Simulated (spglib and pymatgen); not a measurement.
# PdAuO₂ in C2/m

Space group C2/m (No. 12); a = 12.453 Å, b = 3.046 Å, c = 6.180 Å, α = 90.00°, β = 108.63°, γ = 90.00°

```tsv
atom	site	symmetry	x	y	z
Pd	2c	2/m	0.5000	0.5000	0.5000
Pd	2b	2/m	0.0000	0.5000	0.0000
Au	4i	m	0.2668	0.0000	0.2148
O	4i	m	0.4395	0.0000	0.2750
O	4i	m	0.0995	0.0000	0.1643
```

**Question.** Describe the stacking of atomic layers parallel to (100) and the surface mesh of an ideal cut.

**Answer.** Surface mesh 3.046 Å × 6.180 Å, angle 90.0°, area 18.82 Å². The stacking repeats (up to a lateral shift) every 5.900 Å. Layers (atoms within 0.1 Å grouped), per mesh:

| layer | height (Å) | atoms | gap to next (Å) |
|---|---|---|---|
| 1 | 0.00 | O | 0.46 |
| 2 | 0.46 | O | 0.71 |
| 3 | 1.17 | Pd2 | 0.71 |
| 4 | 1.89 | O | 0.46 |
| 5 | 2.35 | O | 1.58 |
| 6 | 3.93 | Au | 0.40 |
| 7 | 4.32 | Au | 1.58 |

Coordinates from mp-997090 of the Materials Project (computed, not measured). Worked out with spglib and pymatgen to 0.01 Å.
